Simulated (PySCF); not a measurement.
Gas-phase reaction: 2 SnO → Sn₂O₂

Energies from PySCF (xtb for GFN2), thermal terms from the rigid-rotor harmonic-oscillator model, ideal gas at 1 bar. † marks an energy on the PBE0/def2-TZVP geometry and frequencies; other levels use their own. All species are closed-shell singlets. B3LYP is the form with VWN-RPA correlation. Sn: scalar-relativistic def2 core potential, no spin-orbit coupling. Sn₂O₂: computed as isolated molecules; such fragments, hydroxides, amides, oligomers or adducts are transient or little studied in the gas. The harmonic model lacks anharmonicity and excited electronic states, which grow with temperature; levels with a mode under 35 cm⁻¹ are left out.

| level | ΔE electronic, kJ | ΔH°(298 K), kJ | ΔS°(298 K), J/K | ΔG°(600 K), kJ |
|---|---|---|---|---|
| B3LYP/def2-TZVP† | -286 | -283 | -150 | -194 |
| BLYP/def2-TZVP† | -241 | -239 | -150 | -150 |
| GFN2-xTB | -174 | -172 | -138 | -91 |
| HF/def2-TZVP† | -377 | -374 | -150 | -285 |
| PBE/def2-TZVP† | -274 | -272 | -150 | -182 |
| PBE0/def2-QZVP† | -321 | -318 | -150 | -229 |
| PBE0/def2-TZVP | -320 | -317 | -150 | -228 |
| r2SCAN/def2-TZVP† | -315 | -312 | -150 | -223 |
| LDA/def2-TZVP† | -330 | -328 | -150 | -239 |
ΔH° is lowest at HF/def2-TZVP† and highest at GFN2-xTB. No reference value is set beside these.
